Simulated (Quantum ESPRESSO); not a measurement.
Convergence test for LaYAl₄ (P1, 6 atoms in the cell)

```yaml
crystal:
  lattice:
    - [0.00000, 4.01128, 4.01128]
    - [4.01128, 0.00000, 4.01128]
    - [4.01128, 4.01128, 0.00000]
  atoms:
    - { symbol: La, position: [0.24985, 0.25878, 0.25406] }
    - { symbol: Y, position: [0.00314, 0.00171, 0.99969] }
    - { symbol: Al, position: [0.63391, 0.12252, 0.61738] }
    - { symbol: Al, position: [0.61971, 0.63353, 0.62786] }
    - { symbol: Al, position: [0.11804, 0.61501, 0.62327] }
    - { symbol: Al, position: [0.62535, 0.61845, 0.12774] }
```

Computed with LDA (PZ), GBRV 1.5 ultrasoft (LDA) pseudopotentials (plane waves; Quantum ESPRESSO).

The starting cell comes from a database of computed structures (which also holds hypothetical and non-ambient phases and stackings), without a prior relaxation at this level. Its atoms were displaced at random from the sites of space group no. 216. In the base run, with a pressure of about -4 GPa the cell is away from its equilibrium volume at this level.

Held fixed: ecutwfc = 40 Ry; ecutrho = 320 Ry; occupations = smearing; smearing = marzari-vanderbilt; degauss = 0.0073499 Ry; potentials = {La: la_lda_v1.uspp.F.UPF, Y: y_lda_v1.4.uspp.F.UPF, Al: al_lda_v1.uspp.F.UPF}; K_POINTS = automatic 4 4 4 0 0 0; conv_thr = 1e-10 Ry; mixing_beta = 0.5.

ΔF is the free energy per atom less that of the last row (25).

```json
[
 {"nbnd": "17", "ΔF (meV/atom)": "60.6", "pressure (GPa)": "-3.82", "largest force (eV/Å)": "0.395", "bands": "17", "iterations": "27"},
 {"nbnd": "18", "ΔF (meV/atom)": "0.00", "pressure (GPa)": "-3.83", "largest force (eV/Å)": "0.472", "bands": "18", "iterations": "14"},
 {"nbnd": "19", "ΔF (meV/atom)": "0.00", "pressure (GPa)": "-3.83", "largest force (eV/Å)": "0.472", "bands": "19", "iterations": "17"},
 {"nbnd": "21", "ΔF (meV/atom)": "0.00", "pressure (GPa)": "-3.83", "largest force (eV/Å)": "0.472", "bands": "21", "iterations": "14"},
 {"nbnd": "25", "ΔF (meV/atom)": "0.00", "pressure (GPa)": "-3.83", "largest force (eV/Å)": "0.472", "bands": "25", "iterations": "15"}
]
```

Energy within 2 meV/atom of the last row: from nbnd = 18 on; the one before it is off by 61 meV/atom.

Pressure within 1 GPa of the last row: from nbnd = 17 on, the coarsest one. The value it settles on is -3.8 GPa at this level of theory and with the other settings as held.
